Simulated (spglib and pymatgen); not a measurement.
This cell was written in a non-standard basis with a shifted origin.

```yaml
crystal:
  lattice:
    - [-6.10152, -6.10152, 7.29351]
    - [6.10152, -6.10152, 7.29351]
    - [-12.20305, 0.00000, 14.58702]
  atoms:
    - { symbol: In, position: [0.15205, 0.62323, 0.72659] }
    - { symbol: In, position: [0.65205, 0.12323, 0.22659] }
    - { symbol: Pr, position: [0.94077, 0.68833, 0.65673] }
    - { symbol: Pr, position: [0.66609, 0.69309, 0.07759] }
    - { symbol: Pr, position: [0.63801, 0.55337, 0.37559] }
    - { symbol: Pr, position: [0.95199, 0.40719, 0.79169] }
    - { symbol: Pr, position: [0.32753, 0.79871, 0.05111] }
    - { symbol: Pr, position: [0.12561, 0.29871, 0.90207] }
    - { symbol: Pr, position: [0.01991, 0.33927, 0.57759] }
    - { symbol: Pr, position: [0.51604, 0.25924, 0.86260] }
    - { symbol: Pr, position: [0.28806, 0.48722, 0.09058] }
    - { symbol: Pr, position: [0.97657, 0.44775, 0.40207] }
    - { symbol: Pr, position: [0.78806, 0.98722, 0.59058] }
    - { symbol: Pr, position: [0.17849, 0.94775, 0.55111] }
    - { symbol: Pr, position: [0.73313, 0.18833, 0.01055] }
    - { symbol: Pr, position: [0.64923, 0.27223, 0.51055] }
    - { symbol: Pr, position: [0.01604, 0.75924, 0.36260] }
    - { symbol: Pr, position: [0.57097, 0.05813, 0.44263] }
    - { symbol: Pr, position: [0.36333, 0.55813, 0.79645] }
    - { symbol: Pr, position: [0.28419, 0.90719, 0.87559] }
    - { symbol: Pr, position: [0.65487, 0.97423, 0.94263] }
    - { symbol: Pr, position: [0.30581, 0.05337, 0.29169] }
    - { symbol: Pr, position: [0.85687, 0.77223, 0.15673] }
    - { symbol: Pr, position: [0.99829, 0.19309, 0.16149] }
    - { symbol: Pr, position: [0.44723, 0.47423, 0.29645] }
    - { symbol: Pr, position: [0.35211, 0.83927, 0.66149] }
    - { symbol: Pt, position: [0.90205, 0.87323, 0.97659] }
    - { symbol: Pt, position: [0.32227, 0.10313, 0.70649] }
    - { symbol: Pt, position: [0.52203, 0.60313, 0.85661] }
    - { symbol: Pt, position: [0.13195, 0.99321, 0.24669] }
    - { symbol: Pt, position: [0.78207, 0.64333, 0.59657] }
    - { symbol: Pt, position: [0.77789, 0.24907, 0.60075] }
    - { symbol: Pt, position: [0.52621, 0.99739, 0.85243] }
    - { symbol: Pt, position: [0.37191, 0.75325, 0.35661] }
    - { symbol: Pt, position: [0.98183, 0.14333, 0.74669] }
    - { symbol: Pt, position: [0.40205, 0.37323, 0.47659] }
    - { symbol: Pt, position: [0.52957, 0.49739, 0.10075] }
    - { symbol: Pt, position: [0.93219, 0.49321, 0.09657] }
    - { symbol: Pt, position: [0.77453, 0.74907, 0.35243] }
    - { symbol: Pt, position: [0.17215, 0.25325, 0.20649] }
```

Task: Reduce this cell to its standard setting and name the space group.

Result: Tetragonal, point group 4/mmm, Pearson symbol tI80; the primitive cell holds 40 atoms. Sites, in one of the equivalent choices of origin:

Space group I4/mcm (No. 140); a = 12.2030 Å, b = 12.2030 Å, c = 14.5870 Å, α = 90.00°, β = 90.00°, γ = 90.00°

```tsv
atom	site	symmetry	x	y	z
Pr	32m	1	0.2080	0.0731	0.1430
Pr	8h	m.2m	0.1755	0.3245	0.0000
Pr	8g	2.mm	0.0000	0.5000	0.1360
In	4c	4/m..	0.0000	0.0000	0.0000
Pt	16l	..m	0.1749	0.3251	0.1950
Pt	8h	m.2m	0.3742	0.1258	0.0000
Pt	4a	422	0.0000	0.0000	0.2500
```

The structure is the DFT-relaxed one (GGA, GGA+U or r2SCAN) of Materials Project entry mp-31108. Analysis: spglib and pymatgen, 0.01 Å.
